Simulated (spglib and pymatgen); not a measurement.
**Y₂S₂O: one structure**

Space group P2₁/c (No. 14); a = 8.275 Å, b = 6.890 Å, c = 6.865 Å, α = 90.00°, β = 99.52°, γ = 90.00°

```tsv
atom	site	symmetry	x	y	z
Y	4e	1	0.1384	0.0542	0.2501
Y	4e	1	0.5756	0.1444	0.3215
S	4e	1	0.0761	0.7230	0.0304
S	4e	1	0.3193	0.3666	0.4240
O	4e	1	0.6166	0.4129	0.1495
```

Question: List the strongest reflections for neutron radiation (λ = 1.5401 Å).

Answer: Simulated powder pattern, neutron, λ = 1.5401 Å (kinematic, ideal powder, no thermal factors, coherent scattering alone; the 30 strongest lines at most, above 1 %, up to 2θ = 90°):

```
2θ (°)  d (Å)  I/Imax (%)          hkl
------  -----  ----------  -----------
10.83   8.161          59        (100)
20.21   4.389         100     (-1 1 1)
25.34   3.511          41        (210)
26.30   3.385          44        (002)
29.05   3.070          29        (021)
30.26   2.950          69        (211)
31.87   2.805          31        (121)
34.04   2.631          31     (-2 1 2)
35.20   2.547          55     (-2 2 1)
35.43   2.530          55        (310)
37.20   2.415          31        (022)
37.54   2.393          37     (-1 2 2)
38.84   2.316          27     (-3 0 2)
39.47   2.280          54        (212)
41.78   2.159          72     (-1 1 3)
42.08   2.145          31        (013)
42.67   2.116          78     (-3 2 1)
44.35   2.040          47        (400)
45.26   2.001          77        (230)
48.15   1.888          31        (023)
51.07   1.786          33        (213)
54.38   1.685          38        (140)
55.19   1.662          30     (-3 2 3)
56.30   1.632          27  (402)+(500)
56.40   1.630          37        (223)
57.35   1.605          58     (-5 1 1)
66.20   1.410          40     (-5 1 3)
72.71   1.299          40        (423)
73.38   1.289          28     (-3 3 4)
76.12   1.249          48        (152)
```

Structure: Materials Project mp-8869, relaxed with DFT. Worked out with spglib and pymatgen to 0.01 Å.
